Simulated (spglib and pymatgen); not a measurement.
TbCd: one structure

```yaml
crystal:
  lattice:
    - [3.74149, 0.00000, 0.00000]
    - [0.00000, 3.74149, 0.00000]
    - [0.00000, 0.00000, 3.74149]
  atoms:
    - { symbol: Tb, position: [0.50000, 0.50000, 0.50000] }
    - { symbol: Cd, position: [0.00000, 0.00000, 0.00000] }
```

### Question
Give the reciprocal lattice vectors (with 2π) and the volume of the Brillouin zone.

### Answer
rows in 1/Å:
```
1.6793  0.0000  0.0000
0.0000  1.6793  0.0000
0.0000  0.0000  1.6793
```

Zone volume 4.736 Å⁻³.

### Question
Reduce the Γ-centred 10×10×10 Monkhorst–Pack mesh by symmetry and time reversal: how many points are left?

### Answer
56 of 1000.

Coordinates from mp-721 of the Materials Project (computed, not measured). Analysis: spglib and pymatgen, 0.01 Å.
